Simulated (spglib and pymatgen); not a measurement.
```cif
data_In3La3Ni3
_chemical_formula_sum 'La3 In3 Ni3'
_space_group_name_H-M_alt 'P-62m'
_space_group_IT_number 189
_space_group_name_Hall 'P -6 -2'
_cell_length_a 7.52794
_cell_length_b 7.52794
_cell_length_c 4.09804
_cell_angle_alpha 90.000
_cell_angle_beta 90.000
_cell_angle_gamma 120.000
loop_
_atom_site_label
_atom_site_type_symbol
_atom_site_symmetry_multiplicity
_atom_site_Wyckoff_symbol
_atom_site_fract_x
_atom_site_fract_y
_atom_site_fract_z
_atom_site_occupancy
La1 La 3 g 0.58275 0.58275 0.50000 1
In1 In 3 f 0.24025 0.24025 0.00000 1
Ni1 Ni 2 c 0.33333 0.66667 0.00000 1
Ni2 Ni 1 b 0.00000 0.00000 0.50000 1
```

Task: Which lines does a powder of this crystal give with Cu Kα radiation (λ = 1.54184 Å)?

Result: Simulated powder pattern, Cu Kα, λ = 1.54184 Å (kinematic, ideal powder, no thermal factors, no anomalous dispersion; the 30 strongest lines at most, above 1 %, up to 2θ = 90°):

```tsv
2θ (°)	d (Å)	I/Imax (%)	hkl
25.68	3.470	7.4	(1 0 -1 1)
27.36	3.260	7.7	(2 0 -2 0)
32.29	2.772	100	(1 1 -2 1)
35.18	2.551	90	(2 0 -2 1)
36.46	2.464	66	(2 1 -3 0)
41.56	2.173	17	(3 0 -3 0)
42.82	2.112	19	(2 1 -3 1)
44.20	2.049	26	(0002)
48.36	1.882	3.4	(2 2 -4 0)
50.47	1.808	11	(3 1 -4 0)
55.55	1.654	26	(3 1 -4 1)
56.46	1.630	5.0	(4 0 -4 0)
58.59	1.575	32	(2 1 -3 2)
61.20	1.514	2.9	(4 0 -4 1)
62.28	1.491	9.7	(3 0 -3 2)
65.62	1.423	4.5	(4 1 -5 0)
66.56	1.405	24	(3 2 -5 1)
69.31	1.356	8.3	(3 1 -4 2)
70.01	1.344	8.9	(4 1 -5 1)
72.49	1.304	6.0	(5 0 -5 0)
73.79	1.284	8.9	(1 1 -2 3)
74.37	1.276	4.3	(4 0 -4 2)
75.46	1.260	9.2	(2 0 -2 3)
75.82	1.255	5.3	(3 3 -6 0)
76.70	1.243	3.2	(5 0 -5 1)
77.47	1.232	3.0	(4 2 -6 0)
81.60	1.180	5.4	(4 2 -6 1)
82.55	1.169	4.6	(4 1 -5 2)
86.43	1.126	5.5	(5 1 -6 1)
88.98	1.100	7.4	(5 0 -5 2)
```

Coordinates from mp-1078593 of the Materials Project (computed, not measured). Analysis: spglib and pymatgen, 0.01 Å.
